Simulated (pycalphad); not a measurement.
Computed with pycalphad from the COST 507 light-alloy database (1999), at 1 atm. The data set is of 1999 and partly superseded. Kinetics are ignored, which matters at the lower temperatures.

Mn-0.345Al (wt.%): equilibrium cooling sequence

```csv
T (°C),phases above,phases below
1251.6,LIQUID,BCC_A2 + LIQUID
1249.7,BCC_A2 + LIQUID,BCC_A2
1137.2,BCC_A2,FCC_A1
1077.6,FCC_A1,CUB_A13 + FCC_A1
1076.0,CUB_A13 + FCC_A1,CUB_A13
693.9,CUB_A13,CBCC_A12 + CUB_A13
681.5,CBCC_A12 + CUB_A13,CBCC_A12
```

Changes were sought between steps of 40 K, so a narrower field can be missed.

FCC_A1 is fcc; BCC_A2 is bcc; CBCC_A12 is α-Mn; CUB_A13 is β-Mn.
